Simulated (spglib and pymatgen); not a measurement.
Simulated powder pattern, Cu Kα1, λ = 1.54056 Å (kinematic, ideal powder, no thermal factors, no anomalous dispersion; the 14 strongest lines at most, above 1 %, up to 2θ = 90°):

```tsv
2θ (°)	I/Imax (%)
26.11	5.3
35.20	25
39.22	25
40.46	100
47.16	2.8
53.71	14
57.84	2.3
63.16	16
71.93	17
74.42	2.4
76.93	18
77.74	12
84.33	2.7
87.52	3.3
```

Which structure gives this pattern?
(A) Pt3Rh, Pm-3m (No. 221), a = b = c = 3.9099 Å, α = β = γ = 90.00°
(B) Pm3Au, I4/mmm (No. 139), a = b = 4.7061 Å, c = 10.2264 Å, α = β = γ = 90.00°
(C) LaPm3, I4/mmm (No. 139), a = b = 5.2309 Å, c = 10.3531 Å, α = β = γ = 90.00°
(D) PmRh3, P6₃/mmc (No. 194), a = b = 5.8832 Å, c = 4.5901 Å, α = β = 90.00°, γ = 120.00°

D, PmRh3, P6₃/mmc (No. 194), a = b = 5.8832 Å, c = 4.5901 Å, α = β = 90.00°, γ = 120.00°

Other candidates: LaPm3, DFT-relaxed, Materials Project mp-1185133; Pt3Rh, DFT-relaxed, Materials Project mp-974395; Pm3Au, DFT-relaxed, Materials Project mp-1186494.

Coordinates from mp-1186636 of the Materials Project (computed, not measured). By spglib and pymatgen, symprec 0.01 Å.
